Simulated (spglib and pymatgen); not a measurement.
Film: LaTeCl, Pnma (No. 62), a = 8.0004 Å, b = 4.5379 Å, c = 9.4671 Å, α = β = γ = 90.00°.

Substrate: Cu, Fm-3m (No. 225), a = b = c = 3.5774 Å, α = β = γ = 90.00°; face (001).

**Question.** Find a small coincidence cell for low-index faces of LaTeCl on Cu (001), and its misfit.

**Answer.** This is not unique; one that fits is lattice matching after Zur and McGill, cells up to 250 Å², about 3 % in length and 1 % in angle, strain as put on the film; geometry alone, chemistry at the interface ignored.

| film face | film meshes | substrate meshes | area (Å²) | side 1 (Å) | side 2 (Å) | angle (°) | strain 1 (%) | strain 2 (%) |
|---|---|---|---|---|---|---|---|---|
| (100) | none | – | – | – | – | – | – | – |
| (010) | none | – | – | – | – | – | – | – |
| (001) | 5 | 28 | 179.2 | 9.12 | 19.76 | 83.9 | -0.8 | -0.4 |
| (110) | none | – | – | – | – | – | – | – |

Cu: The structure is the DFT-relaxed one (GGA, GGA+U or r2SCAN) of Materials Project entry mp-30.

Structure: Materials Project mp-1103189, relaxed with DFT. By spglib and pymatgen, symprec 0.01 Å.
